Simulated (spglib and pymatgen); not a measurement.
Simulated powder pattern, Cu Kα, λ = 1.54184 Å (kinematic, ideal powder, no thermal factors, no anomalous dispersion; the 14 strongest lines at most, above 1 %, up to 2θ = 90°):

```json
[
 {"2θ (°)": "22.72", "I/Imax (%)": "6.2"},
 {"2θ (°)": "32.35", "I/Imax (%)": "5.4"},
 {"2θ (°)": "39.90", "I/Imax (%)": "100"},
 {"2θ (°)": "46.41", "I/Imax (%)": "49"},
 {"2θ (°)": "52.27", "I/Imax (%)": "3.1"},
 {"2θ (°)": "57.70", "I/Imax (%)": "2.3"},
 {"2θ (°)": "67.72", "I/Imax (%)": "32"},
 {"2θ (°)": "72.45", "I/Imax (%)": "1.6"},
 {"2θ (°)": "77.06", "I/Imax (%)": "1.1"},
 {"2θ (°)": "81.59", "I/Imax (%)": "40"},
 {"2θ (°)": "86.06", "I/Imax (%)": "12"}
]
```

Which structure gives this pattern?
A. NbIr3, Pm-3m (No. 221), a = b = c = 3.9134 Å, α = β = γ = 90.00°
B. NbIr3, P6₃/mmc (No. 194), a = b = 5.5653 Å, c = 4.4654 Å, α = β = 90.00°, γ = 120.00°
C. NbSi2, P6₂22 (No. 180), a = b = 4.8062 Å, c = 6.5864 Å, α = β = 90.00°, γ = 120.00°
D. NbIr, Pmma (No. 51), a = 13.8170 Å, b = 2.8697 Å, c = 4.8590 Å, α = β = γ = 90.00°

A, NbIr3, Pm-3m (No. 221), a = b = c = 3.9134 Å, α = β = γ = 90.00°

Other candidates: NbSi2, DFT-relaxed, Materials Project mp-2478; NbIr3, DFT-relaxed, Materials Project mp-1186231; NbIr, DFT-relaxed, Materials Project mp-1095683.

The structure is the DFT-relaxed one (GGA, GGA+U or r2SCAN) of Materials Project entry mp-1339. (spglib and pymatgen; tolerance 0.01 Å.)
